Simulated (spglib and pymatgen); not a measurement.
Space group P6₃/mmc (No. 194); a = 5.236 Å, b = 5.236 Å, c = 8.635 Å, α = 90.00°, β = 90.00°, γ = 120.00°

| atom | site | symmetry | x | y | z |
|---|---|---|---|---|---|
| Sc | 4f | 3m. | 0.3333 | 0.6667 | 0.0623 |
| Tc | 2a | -3m. | 0.0000 | 0.0000 | 0.0000 |
| Tc | 6h | mm2 | 0.3440 | 0.1720 | 0.2500 |

Task: Do the factor-group analysis of the Γ-point phonons.

Result: Point group 6/mmm, 12 atoms in the primitive cell, 36 modes. Γ = 2A1g + A2g + 2B1g + 2E1g + 3E2g + 3A2u + B1u + 3B2u + 4E1u + 3E2u. Acoustic: A2u + E1u. IR active: 2A2u + 3E1u. Raman active: 2A1g + 2E1g + 3E2g. Silent: A2g + 2B1g + B1u + 3B2u + 3E2u. (Labels as in phonopy's character tables, standard setting.)

Coordinates from mp-1101860 of the Materials Project (computed, not measured). Analysis: spglib and pymatgen, 0.01 Å.
